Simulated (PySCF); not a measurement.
Ligand exchange on a metal centre used in film growth or etching (W Cl-CH3). All species are isolated molecules in the gas phase. One relaxed conformer stands for each flexible species; it need not be the lowest.

Level of theory: TPSSh-D3(BJ)/def2-TZVP // PBE-D3(BJ)/def2-SVP (PySCF). 

```tsv
species	HOMO (eV)	LUMO (eV)
0 of 6 Cl replaced by CH3	-8.52	-5.63
2 of 6 Cl replaced by CH3	(withheld)	-4.90
4 of 6 Cl replaced by CH3 ([W(Cl)2(CH3)4])	-7.21	(withheld)
6 of 6 Cl replaced by CH3 ([W(CH3)6])	-6.40	-2.46
```

Task: Some entries are withheld; supply them.

Result: 
- 2 of 6 Cl replaced by CH3, HOMO (eV): -7.72
- 4 of 6 Cl replaced by CH3 ([W(Cl)2(CH3)4]), LUMO (eV): -4.12
